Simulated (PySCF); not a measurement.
Gas-phase reaction: InI + I₂ → InI₃

Method: PySCF energies (xtb for GFN2) plus ideal-gas RRHO corrections (1 bar). † marks an energy on the PBE0/def2-TZVP geometry and frequencies; other levels use their own. MP2 freezes the core. All species are closed-shell singlets. I, In: scalar-relativistic def2 core potential, no spin-orbit coupling. MP2 isn't extrapolated to the basis-set limit.

```
level               ΔH°(298 K), kJ
------------------  --------------
GFN2-xTB                      -136
HF/def2-TZVP†                 -207
M06-2X/def2-TZVP†                …
MP2/def2-SVP†                 -247
PBE/def2-SVP                  -177
PBE/def2-TZVP†                -170
PBE0/def2-QZVP†               -191
PBE0/def2-TZVP                   …
ωB97M-V/def2-TZVP†               …
ωB97X-V/def2-TZVP†               …
```

Problem. Fill in the missing entries.

Solution. 
- M06-2X/def2-TZVP†, ΔH°(298 K), kJ: -214
- PBE0/def2-TZVP, ΔH°(298 K), kJ: -193
- ωB97M-V/def2-TZVP†, ΔH°(298 K), kJ: -202
- ωB97X-V/def2-TZVP†, ΔH°(298 K), kJ: -210
